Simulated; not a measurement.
# Direct or indirect: GaAs (F-43m)

```
CELL_PARAMETERS angstrom
0.00000 2.82685 2.82685
2.82685 0.00000 2.82685
2.82685 2.82685 0.00000
ATOMIC_POSITIONS crystal
As 0.75000 0.75000 0.75000
Ga 0.00000 0.00000 0.00000
```

Method: PBE, independent particles, without spin-orbit coupling, line width 0.1 eV (Gaussian). The band structure gives a fundamental gap of 0.51 eV. The spectrum of vertical transitions near the edge:

| E (eV) | Im ε, E ∥ xyz |
| --- | --- |
| 0.06 | 0.00 |
| 0.18 | 0.00 |
| 0.30 | 0.00 |
| 0.42 | 0.06 |
| 0.54 | 0.49 |
| 0.66 | 1.01 |
| 0.78 | 1.32 |
| 0.90 | 1.48 |
| 1.02 | 1.63 |
| 1.14 | 1.73 |
| 1.26 | 1.92 |
| 1.38 | 2.09 |
| 1.50 | 2.33 |
| 1.62 | 2.61 |
| 1.74 | 3.08 |
| 1.86 | 3.75 |
| 1.98 | 5.36 |

**Question.** Is the gap direct or indirect, and about where do vertical transitions set in?

**Answer.** Direct: the band path has its least direct gap at the fundamental one, 0.51 eV, and the curves rise from there. Lines are broadened by 0.1 eV, which spreads the edge.

Run times and hardware (PBE, GaAs, 2 atoms, k-mesh 7×7×7, cutoff 420 eV), all on 4 threads of Arm Neoverse V1, shared host:

| run | dense mesh | wall time |
| --- | --- | --- |
| SCF and bands | – | 1.9 s |
| SCF and optical response | 10×10×10 | 12 s |

[Logs are printed without paths, hosts, clocks, repeated set-up lines and the standing remarks that a program may print on its own settings, such as how far it seeks lower states.]
